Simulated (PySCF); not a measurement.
Gas-phase reaction: SnH4 + Cl2 = SnH3Cl + HCl

Computed with PySCF and rigid-rotor harmonic-oscillator thermochemistry at 1 bar. † marks an energy on the PBE0/def2-TZVP geometry and frequencies; other levels use their own. CCSD(T) freezes the core. All species are closed-shell singlets. Sn: scalar-relativistic def2 core potential, no spin-orbit coupling. SnH3Cl: computed as isolated molecules; such fragments, hydroxides, amides, oligomers or adducts are transient or little studied in the gas. CCSD(T) isn't extrapolated to the basis-set limit.

| level | ΔH°(298 K), kJ |
|---|---|
| BLYP/def2-TZVP† | ___ |
| CCSD(T)/def2-SVP† | -270 |
| M06-2X/def2-TZVP† | ___ |
| PBE/def2-SVP | ___ |
| PBE0/def2-QZVP† | -254 |
| PBE0/def2-SVP† | -266 |
| PBE0/def2-TZVP | -251 |
| r2SCAN/def2-TZVP† | -258 |
| LDA/def2-TZVP† | -236 |
| ωB97X-V/def2-TZVP† | ___ |

### Question
What belongs in the gaps?

### Answer

- BLYP/def2-TZVP†, ΔH°(298 K), kJ: -236
- M06-2X/def2-TZVP†, ΔH°(298 K), kJ: -267
- PBE/def2-SVP, ΔH°(298 K), kJ: -248
- ωB97X-V/def2-TZVP†, ΔH°(298 K), kJ: -256
